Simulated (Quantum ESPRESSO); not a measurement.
# BaHfO3(001), BaO on both faces: a series in the number of cells, part 10 of 16

Aim: how the results for BaHfO3(001), BaO on both faces change with the number of cells.

Quantum ESPRESSO 7.5; plane-wave DFT, PBE, GBRV ultrasoft pseudopotentials.

So far. Step 13 (Relaxation with pw.x, 2 cells): The relaxation lowers the energy by 12 meV an atom. Step 17 (Relaxing the ions, 3 cells): The relaxation lowers the energy by 9 meV an atom.

### 18. Ground state, 3 cells

Input file m2.f0.in:

```
&control
  prefix = 'm2.f0'
  outdir = './out'
  pseudo_dir = './pseudo'
  calculation = 'scf'
  tprnfor = .true.
  tefield = .true.
  dipfield = .true.
/
&system
  ibrav = 0
  nat = 17
  ntyp = 3
  ecutwfc = 40
  ecutrho = 200
  occupations = 'fixed'
  edir = 3
  emaxpos = 0.97
  eopreg = 0.04
  eamp = 0.0
  nbnd = 72
/
&electrons
  conv_thr = 1e-09
  mixing_beta = 0.4
  electron_maxstep = 120
  mixing_mode = 'plain'
/
ATOMIC_SPECIES
  Ba  137.3270  ba_pbe_v1.uspp.F.UPF
  O   15.9990  o_pbe_v1.2.uspp.F.UPF
  Hf  178.4900  hf_pbe_v1.uspp.F.UPF
CELL_PARAMETERS angstrom
  4.20402568300000 0.00000000000000 0.00000000000000
  0.00000000000000 4.20402568300000 0.00000000000000
  0.00000000000000 0.00000000000000 28.62741298423810
ATOMIC_POSITIONS crystal
  Ba  0.000000000000 0.000000000000 0.284145957600
  O   0.500000000000 0.500000000000 0.279916566400
  Hf  0.500000000000 0.500000000000 0.351353002400
  O   0.500000000000 0.000000000000 0.352297163200
  O   0.000000000000 0.500000000000 0.352297163200
  Ba  0.000000000000 0.000000000000 0.427373167300
  O   0.500000000000 0.500000000000 0.426564194500
  Hf  0.500000000000 0.500000000000 0.500000000000
  O   0.500000000000 0.000000000000 0.500000000000
  O   0.000000000000 0.500000000000 0.500000000000
  Ba  0.000000000000 0.000000000000 0.572626832700
  O   0.500000000000 0.500000000000 0.573435805500
  Hf  0.500000000000 0.500000000000 0.648646997600
  O   0.500000000000 0.000000000000 0.647702836800
  O   0.000000000000 0.500000000000 0.647702836800
  Ba  0.000000000000 0.000000000000 0.715854042400
  O   0.500000000000 0.500000000000 0.720083433600
K_POINTS automatic
  4 4 1 0 0 0
```

The run is started by

```bash
OMP_NUM_THREADS=1 mpirun -n 8 pw.x -nk 1 -in m2.f0.in > m2.f0.out
```

Output:

```text
[banner, memory and clock lines left out]
Program PWSCF v.7.5 starts
[...]
number of electrons       =       136.00
     number of Kohn-Sham states=           72
     kinetic-energy cutoff     =      40.0000  Ry
     charge density cutoff     =     200.0000  Ry
[...]
number of k points=    10
[...]
Dense  grid:   162935 G-vectors     FFT dimensions: (  36,  36, 243)
[...]
negative rho (up, down):  7.340E-01 0.000E+00
[...]
Starting wfcs are  131 randomized atomic wfcs
[...]
negative rho (up, down):  6.917E-01 0.000E+00
[...]
estimated scf accuracy    <      89.08312747 Ry
[...]
negative rho (up, down):  6.620E-01 0.000E+00
[...]
estimated scf accuracy    <    6883.58411119 Ry
[...]
negative rho (up, down):  6.606E-01 0.000E+00
[...]
estimated scf accuracy    <     506.88844019 Ry
[...]
negative rho (up, down):  6.441E-01 0.000E+00
[...]
estimated scf accuracy    <    6394.06872754 Ry
[...]
negative rho (up, down):  6.488E-01 0.000E+00
[...]
estimated scf accuracy    <      13.72588164 Ry
[...]
negative rho (up, down):  6.522E-01 0.000E+00
[...]
estimated scf accuracy    <       5.09741509 Ry
[...]
negative rho (up, down):  6.686E-01 0.000E+00
[...]
estimated scf accuracy    <       3.75534737 Ry
[...]
negative rho (up, down):  6.804E-01 0.000E+00
[...]
estimated scf accuracy    <       1.64731067 Ry
[...]
negative rho (up, down):  6.833E-01 0.000E+00
[...]
estimated scf accuracy    <       0.74995425 Ry
[...]
negative rho (up, down):  6.901E-01 0.000E+00
[...]
estimated scf accuracy    <       0.57206479 Ry
[...]
negative rho (up, down):  7.049E-01 0.000E+00
[...]
estimated scf accuracy    <       0.44870622 Ry
[...]
negative rho (up, down):  6.994E-01 0.000E+00
[...]
estimated scf accuracy    <       0.15863132 Ry
[...]
negative rho (up, down):  6.979E-01 0.000E+00
[...]
estimated scf accuracy    <       0.06073119 Ry
[...]
negative rho (up, down):  6.967E-01 0.000E+00
[...]
estimated scf accuracy    <       0.02057289 Ry
[...]
negative rho (up, down):  6.956E-01 0.000E+00
[...]
estimated scf accuracy    <       0.00387787 Ry
[...]
negative rho (up, down):  6.956E-01 0.000E+00
[...]
estimated scf accuracy    <       0.00095332 Ry
[...]
negative rho (up, down):  6.956E-01 0.000E+00
[...]
estimated scf accuracy    <       0.00011792 Ry
[...]
negative rho (up, down):  6.957E-01 0.000E+00
[...]
estimated scf accuracy    <       0.00001620 Ry
[...]
negative rho (up, down):  6.959E-01 0.000E+00
[...]
estimated scf accuracy    <       0.00000395 Ry
[...]
negative rho (up, down):  6.959E-01 0.000E+00
[...]
estimated scf accuracy    <       0.00000060 Ry
[...]
negative rho (up, down):  6.959E-01 0.000E+00
[...]
estimated scf accuracy    <       0.00000056 Ry
[...]
negative rho (up, down):  6.959E-01 0.000E+00
[...]
estimated scf accuracy    <       0.00000005 Ry
[...]
negative rho (up, down):  6.959E-01 0.000E+00
[...]
estimated scf accuracy    <          9.9E-09 Ry
[...]
negative rho (up, down):  6.959E-01 0.000E+00
[...]
Total length         51.9341 bohr
[...]
estimated scf accuracy    <          1.7E-09 Ry
[...]
negative rho (up, down):  6.959E-01 0.000E+00
[...]
Computed dipole along edir(3) :
        Dipole               -0.0000 Ry au,         -0.0000 Debye
        Dipole field         -0.0000 Ry au,
        Potential amp.        0.0000 Ry
        Total length         51.9341 bohr
[...]
highest occupied, lowest unoccupied level (ev):     3.2221    5.7230
!    total energy              =   -1083.55320668 Ry
     estimated scf accuracy    <          1.3E-10 Ry
[...]
one-electron contribution =   -8679.84860831 Ry
     hartree contribution      =    4387.76826233 Ry
     xc contribution           =    -412.12608452 Ry
     ewald contribution        =    3620.65322381 Ry
     electric field correction =       0.00000000 Ry
     convergence has been achieved in  25 iterations
     negative rho (up, down):  6.959E-01 0.000E+00
[...]
Total force =     0.000117     Total SCF correction =     0.000025
[...]
```

Elapsed: 2.1 min, on 8 MPI ranks of Arm Neoverse V2, shared host; peak memory 1.9 GiB; 17 min of CPU time.

This step gave:

* dipole along the normal: 0 e·Å
* conduction bottom, on the run's zero: 5.723 eV
* gap by band count: 2.501 eV

### 19. SCF with pw.x, 3 cells: field 0.1 V/Å

m2.f1.in is the input of step 18 with these lines changed:

```diff
@@ -1,3 +1,3 @@
 &control
-  prefix = 'm2.f0'
+  prefix = 'm2.f1'
   outdir = './out'
@@ -19,3 +19,3 @@
   eopreg = 0.04
-  eamp = 0.0
+  eamp = 0.00194469
   nbnd = 72
@@ -27,2 +27,3 @@
   mixing_mode = 'plain'
+  startingpot = 'file'
 /
```

The run is started by

```bash
cp -r out/m2.f0.save out/m2.f1.save
OMP_NUM_THREADS=1 mpirun -n 8 pw.x -nk 1 -in m2.f1.in > m2.f1.out
```

Output:

```text
[banner, memory and clock lines left out]
Program PWSCF v.7.5 starts
[...]
number of electrons       =       136.00
     number of Kohn-Sham states=           72
     kinetic-energy cutoff     =      40.0000  Ry
     charge density cutoff     =     200.0000  Ry
[...]
number of k points=    10
[...]
Dense  grid:   162935 G-vectors     FFT dimensions: (  36,  36, 243)
[...]
The initial density is read from file :
[...]
negative rho (up, down):  6.959E-01 0.000E+00
[...]
Starting wfcs are  131 randomized atomic wfcs
[...]
negative rho (up, down):  6.959E-01 0.000E+00
[...]
estimated scf accuracy    <       0.00798342 Ry
[...]
negative rho (up, down):  6.959E-01 0.000E+00
[...]
estimated scf accuracy    <       0.00655292 Ry
[...]
negative rho (up, down):  6.959E-01 0.000E+00
[...]
estimated scf accuracy    <       0.00009938 Ry
[...]
negative rho (up, down):  6.959E-01 0.000E+00
[...]
estimated scf accuracy    <       0.00001460 Ry
[...]
negative rho (up, down):  6.959E-01 0.000E+00
[...]
estimated scf accuracy    <       0.00000069 Ry
[...]
negative rho (up, down):  6.959E-01 0.000E+00
[...]
estimated scf accuracy    <       0.00000170 Ry
[...]
negative rho (up, down):  6.959E-01 0.000E+00
[...]
estimated scf accuracy    <       0.00000070 Ry
[...]
negative rho (up, down):  6.959E-01 0.000E+00
[...]
estimated scf accuracy    <       0.00000004 Ry
[...]
negative rho (up, down):  6.959E-01 0.000E+00
[...]
estimated scf accuracy    <       0.00000003 Ry
[...]
negative rho (up, down):  6.959E-01 0.000E+00
[...]
estimated scf accuracy    <          2.4E-09 Ry
[...]
negative rho (up, down):  6.959E-01 0.000E+00
[...]
Computed dipole along edir(3) :
        Dipole                0.2287 Ry au,          0.5814 Debye
        Dipole field          0.0008 Ry au,
        E field amplitude [Ha a.u.]:  1.9447E-03
        Potential amp.        0.1145 Ry
        Total length         51.9341 bohr
[...]
highest occupied, lowest unoccupied level (ev):     3.2952    5.4355
!    total energy              =   -1083.55365135 Ry
     estimated scf accuracy    <          2.2E-10 Ry
[...]
one-electron contribution =   -8679.83965583 Ry
     hartree contribution      =    4387.75941910 Ry
     xc contribution           =    -412.12594133 Ry
     ewald contribution        =    3620.65322381 Ry
     electric field correction =      -0.00069709 Ry
     convergence has been achieved in  11 iterations
     negative rho (up, down):  6.959E-01 0.000E+00
[...]
Total force =     0.012120     Total SCF correction =     0.000046
[...]
```

Run time: 52 s. Hardware: 8 MPI ranks; peak memory 1.9 GiB; 6.9 min of CPU time.

Read from the output:

* free energy: -14742.4985 eV
* dipole along the normal: 0.1210 e·Å
* valence top, on the run's zero: 3.295 eV
* conduction bottom, on the run's zero: 5.435 eV
* gap by band count: 2.140 eV

[end of part 10 of 16]

[Logs are printed without paths, hosts, clocks, repeated set-up lines and the standing remarks that a program may print on its own settings, such as how far it seeks lower states.]

[Hosts, paths, dates, database ids (printed as entryN), source tags and the programs' standing remarks are cut or masked in the printed files.]

[Maps of the electrostatic potential energy from the unnamed code leave out the sawtooth potential of an applied field or a dipole correction, so their vacuum need not be flat; planar profiles and work functions include it.]
